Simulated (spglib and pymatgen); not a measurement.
Input:

```
CELL_PARAMETERS angstrom
      0.00000     5.21949     5.21949
      5.21949     0.00000     5.21949
      5.21949     5.21949     0.00000
ATOMIC_POSITIONS crystal
  Nb 0.25000 0.25000 0.25000
  Nb 0.75000 0.75000 0.75000
  Ni 0.34050 0.00000 0.00000
  Ni 0.65950 0.00000 0.00000
  Ni 0.34050 0.00000 0.65950
  Ni 0.65950 0.00000 0.34050
  Ni 0.00000 0.34050 0.65950
  Ni 0.00000 0.65950 0.34050
  Ni 0.00000 0.34050 0.00000
  Ni 0.00000 0.65950 0.00000
  Ni 0.65950 0.34050 0.00000
  Ni 0.34050 0.65950 0.00000
  Ni 0.00000 0.00000 0.34050
  Ni 0.00000 0.00000 0.65950
  Ni 0.38448 0.38448 0.38448
  Ni 0.61552 0.61552 0.61552
  Ni 0.15344 0.61552 0.61552
  Ni 0.84656 0.38448 0.38448
  Ni 0.38448 0.38448 0.84656
  Ni 0.61552 0.61552 0.15344
  Ni 0.61552 0.15344 0.61552
  Ni 0.38448 0.84656 0.38448
  Ni 0.00000 0.00000 0.00000
  B  0.73255 0.26745 0.26745
  B  0.26745 0.73255 0.73255
  B  0.26745 0.73255 0.26745
  B  0.73255 0.26745 0.73255
  B  0.26745 0.26745 0.73255
  B  0.73255 0.73255 0.26745
```

### Question
Find the space group, the conventional cell and the occupied Wyckoff positions.

### Answer
Cubic, point group m-3m, Pearson symbol cF116; the primitive cell holds 29 atoms. Sites, in one of the equivalent choices of origin:

Space group Fm-3m (No. 225); a = 10.439 Å, b = 10.439 Å, c = 10.439 Å, α = 90.00°, β = 90.00°, γ = 90.00°

| atom | site | symmetry | x | y | z |
|---|---|---|---|---|---|
| Nb | 8c | -43m | 0.2500 | 0.2500 | 0.2500 |
| Ni | 48h | m.m2 | 0.0000 | 0.1703 | 0.1703 |
| Ni | 32f | .3m | 0.3845 | 0.3845 | 0.3845 |
| Ni | 4a | m-3m | 0.0000 | 0.0000 | 0.0000 |
| B | 24e | 4m.m | 0.0000 | 0.0000 | 0.2674 |

The structure is the DFT-relaxed one (GGA, GGA+U or r2SCAN) of Materials Project entry mp-1210179. Worked out with spglib and pymatgen to 0.01 Å.
